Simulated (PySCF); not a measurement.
Gas-phase reaction: 2 BCl2OH = BO + BCl3 + Cl + H2O

Energies from PySCF, thermal terms from the rigid-rotor harmonic-oscillator model, ideal gas at 1 bar. † marks an energy on the PBE0/def2-TZVP geometry and frequencies; other levels use their own. MP2 and CCSD(T) freeze the core. 6-31G* has spherical d functions here. Open shells (unrestricted): BO (multiplicity 2), Cl (multiplicity 2); the rest are closed-shell singlets. Spin-orbit splitting is ignored; it lowers the true energy and changes the entropy of Cl. B3LYP is the form with VWN-RPA correlation. BCl2OH: computed as isolated molecules; such fragments, hydroxides, amides, oligomers or adducts are transient or little studied in the gas. MP2 isn't extrapolated to the basis-set limit. CCSD(T) isn't extrapolated to the basis-set limit.

```json
[
 {"level": "B3LYP/6-31G*", "ΔH°(298 K), kJ": "715"},
 {"level": "CCSD(T)/def2-SVP†", "ΔH°(298 K), kJ": "___"},
 {"level": "HF/6-31G*", "ΔH°(298 K), kJ": "600"},
 {"level": "HF/def2-TZVP†", "ΔH°(298 K), kJ": "___"},
 {"level": "M06-2X/def2-TZVP†", "ΔH°(298 K), kJ": "___"},
 {"level": "MP2/def2-SVP†", "ΔH°(298 K), kJ": "709"},
 {"level": "MP2/def2-TZVPP†", "ΔH°(298 K), kJ": "717"},
 {"level": "PBE0/def2-QZVP†", "ΔH°(298 K), kJ": "___"},
 {"level": "PBE0/def2-TZVP", "ΔH°(298 K), kJ": "729"},
 {"level": "r2SCAN/def2-TZVP†", "ΔH°(298 K), kJ": "721"},
 {"level": "ωB97M-V/def2-TZVP†", "ΔH°(298 K), kJ": "740"}
]
```

Problem. Fill in the missing entries.

Solution. 
- CCSD(T)/def2-SVP†, ΔH°(298 K), kJ: 692
- HF/def2-TZVP†, ΔH°(298 K), kJ: 599
- M06-2X/def2-TZVP†, ΔH°(298 K), kJ: 728
- PBE0/def2-QZVP†, ΔH°(298 K), kJ: 723
